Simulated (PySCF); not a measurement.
Gas-phase reaction: 2 N + 6 CH3 = 2 CH3NH2 + C4H8 (cis-2-butene)

Computed with PySCF (xtb for GFN2) and rigid-rotor harmonic-oscillator thermochemistry at 1 bar. S°(298 K) at PBE0/def2-TZVP differs from the NASA 1993 table for C4H8 (cis-2-butene) (-6 J/mol/K); whether the harmonic model or the table's entry is off was not settled. † marks an energy on the PBE0/def2-TZVP geometry and frequencies; other levels use their own. CCSD(T) freezes the core. 6-31G* has spherical d functions here. Open shells (unrestricted): N (multiplicity 4), CH3 (multiplicity 2); the rest are closed-shell singlets. GFN2 has no spin-polarisation term. CCSD(T) isn't extrapolated to the basis-set limit. The harmonic model lacks anharmonicity and excited electronic states, which grow with temperature; levels with a mode under 35 cm⁻¹ are left out. Internal rotation in CH3NH2, C4H8 (cis-2-butene) is treated as a harmonic vibration of one conformer, which makes the entropy rough.

ΔH° and ΔS° at 298 K: BLYP/def2-TZVP† -1820 kJ, -698 J/K; CCSD(T)/def2-SVP† -1726 kJ, -698 J/K; GFN2-xTB -3026 kJ, -692 J/K; HF/6-31G* -919 kJ, -722 J/K; PBE/def2-SVP -2005 kJ, -704 J/K; PBE/def2-TZVP† -1948 kJ, -698 J/K.

**Question.** With the heat capacities included, give log10 K (1 bar) at 600, 800, 1000, 1200, 2500 K from BLYP/def2-TZVP†, CCSD(T)/def2-SVP†, GFN2-xTB, HF/6-31G*, PBE/def2-SVP, PBE/def2-TZVP†.

**Answer.** 
```
T (K)  BLYP/def2-TZVP†  CCSD(T)/def2-SVP†  GFN2-xTB  HF/6-31G*  PBE/def2-SVP  PBE/def2-TZVP†
-----  ---------------  -----------------  --------  ---------  ------------  --------------
600              121.2              113.0     226.5       41.3         137.1           132.4
800               81.2               75.0     160.2       20.8          93.0            89.6
1000              57.2               52.3     120.4        8.4          66.6            63.9
1200              41.2               37.1      93.9        0.2          49.0            46.8
2500               0.2               -1.8      25.6      -20.8           3.8             2.9
```
